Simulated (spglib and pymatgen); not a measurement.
Space group P6₃/mmc (No. 194); a = 6.1951 Å, b = 6.1951 Å, c = 5.0526 Å, α = 90.00°, β = 90.00°, γ = 120.00°

| atom | site | symmetry | x | y | z |
|---|---|---|---|---|---|
| Pm | 2d | -6m2 | 0.6667 | 0.3333 | 0.2500 |
| Ge | 6h | mm2 | 0.1444 | 0.2888 | 0.2500 |

Problem. Decompose the zone-centre vibrations into irreducible representations and say which are IR or Raman active.

Solution. Point group 6/mmm, 8 atoms in the primitive cell, 24 modes. Γ = A1g + A2g + 2B1g + E1g + 3E2g + 2A2u + B1u + B2u + 3E1u + E2u. Acoustic: A2u + E1u. IR active: A2u + 2E1u. Raman active: A1g + E1g + 3E2g. Silent: A2g + 2B1g + B1u + B2u + E2u. (Labels as in phonopy's character tables, standard setting.)

The structure is the DFT-relaxed one (GGA, GGA+U or r2SCAN) of Materials Project entry mp-1186581. By spglib and pymatgen, symprec 0.01 Å.
